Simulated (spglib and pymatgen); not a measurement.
**Ca5Zn3: one structure**

```cif
data_Ca20Zn12
_chemical_formula_sum 'Ca20 Zn12'
_space_group_name_H-M_alt 'I4/mcm'
_space_group_IT_number 140
_space_group_name_Hall '-I 4 2c'
_cell_length_a 7.86217
_cell_length_b 7.86217
_cell_length_c 15.26474
_cell_angle_alpha 90.000
_cell_angle_beta 90.000
_cell_angle_gamma 90.000
loop_
_atom_site_label
_atom_site_type_symbol
_atom_site_symmetry_multiplicity
_atom_site_Wyckoff_symbol
_atom_site_fract_x
_atom_site_fract_y
_atom_site_fract_z
_atom_site_occupancy
Ca1 Ca 4 c 0.00000 0.00000 0.00000 1
Ca2 Ca 16 l 0.32880 0.17120 0.14667 1
Zn1 Zn 4 a 0.00000 0.00000 0.25000 1
Zn2 Zn 8 h 0.11473 0.38527 0.00000 1
```

Q: Compute the powder pattern for Cu Kα1 radiation (λ = 1.54056 Å).

A: Simulated powder pattern, Cu Kα1, λ = 1.54056 Å (kinematic, ideal powder, no thermal factors, no anomalous dispersion; the 30 strongest lines at most, above 1 %, up to 2θ = 90°):

```json
[
 {"2θ (°)": "11.58", "d (Å)": "7.632", "I/Imax (%)": "13", "hkl": "(002)"},
 {"2θ (°)": "19.74", "d (Å)": "4.494", "I/Imax (%)": "33", "hkl": "(112)"},
 {"2θ (°)": "23.29", "d (Å)": "3.816", "I/Imax (%)": "6.9", "hkl": "(004)"},
 {"2θ (°)": "28.34", "d (Å)": "3.146", "I/Imax (%)": "6.3", "hkl": "(114)"},
 {"2θ (°)": "30.89", "d (Å)": "2.893", "I/Imax (%)": "100", "hkl": "(213)"},
 {"2θ (°)": "32.18", "d (Å)": "2.780", "I/Imax (%)": "14", "hkl": "(220)"},
 {"2θ (°)": "32.68", "d (Å)": "2.738", "I/Imax (%)": "44", "hkl": "(204)"},
 {"2θ (°)": "35.25", "d (Å)": "2.544", "I/Imax (%)": "11", "hkl": "(006)"},
 {"2θ (°)": "36.10", "d (Å)": "2.486", "I/Imax (%)": "48", "hkl": "(310)"},
 {"2θ (°)": "38.90", "d (Å)": "2.313", "I/Imax (%)": "11", "hkl": "(116)"},
 {"2θ (°)": "39.04", "d (Å)": "2.305", "I/Imax (%)": "13", "hkl": "(215)"},
 {"2θ (°)": "41.81", "d (Å)": "2.159", "I/Imax (%)": "15", "hkl": "(321)"},
 {"2θ (°)": "43.40", "d (Å)": "2.083", "I/Imax (%)": "9.8", "hkl": "(314)"},
 {"2θ (°)": "45.20", "d (Å)": "2.004", "I/Imax (%)": "8.8", "hkl": "(323)"},
 {"2θ (°)": "47.62", "d (Å)": "1.908", "I/Imax (%)": "9.1", "hkl": "(008)"},
 {"2θ (°)": "47.74", "d (Å)": "1.903", "I/Imax (%)": "7.5", "hkl": "(402)"},
 {"2θ (°)": "48.04", "d (Å)": "1.892", "I/Imax (%)": "7.0", "hkl": "(411)"},
 {"2θ (°)": "51.11", "d (Å)": "1.786", "I/Imax (%)": "5.1", "hkl": "(413)"},
 {"2θ (°)": "51.46", "d (Å)": "1.774", "I/Imax (%)": "7.1", "hkl": "(325)"},
 {"2θ (°)": "55.04", "d (Å)": "1.667", "I/Imax (%)": "8.8", "hkl": "(334)"},
 {"2θ (°)": "59.37", "d (Å)": "1.555", "I/Imax (%)": "7.7", "hkl": "(406)"},
 {"2θ (°)": "59.94", "d (Å)": "1.542", "I/Imax (%)": "9.4", "hkl": "(327)+(510)"},
 {"2θ (°)": "60.56", "d (Å)": "1.528", "I/Imax (%)": "6.4", "hkl": "(219)"},
 {"2θ (°)": "61.18", "d (Å)": "1.514", "I/Imax (%)": "13", "hkl": "(318)"},
 {"2θ (°)": "61.89", "d (Å)": "1.498", "I/Imax (%)": "5.3", "hkl": "(336)"},
 {"2θ (°)": "64.91", "d (Å)": "1.435", "I/Imax (%)": "5.6", "hkl": "(417)"},
 {"2θ (°)": "65.20", "d (Å)": "1.430", "I/Imax (%)": "15", "hkl": "(514)"},
 {"2θ (°)": "66.58", "d (Å)": "1.403", "I/Imax (%)": "5.9", "hkl": "(523)"},
 {"2θ (°)": "73.27", "d (Å)": "1.291", "I/Imax (%)": "5.5", "hkl": "(2 1 11)"},
 {"2θ (°)": "79.93", "d (Å)": "1.199", "I/Imax (%)": "4.5", "hkl": "(518)"}
]
```

Coordinates from mp-2786 of the Materials Project (computed, not measured). Analysis: spglib and pymatgen, 0.01 Å.
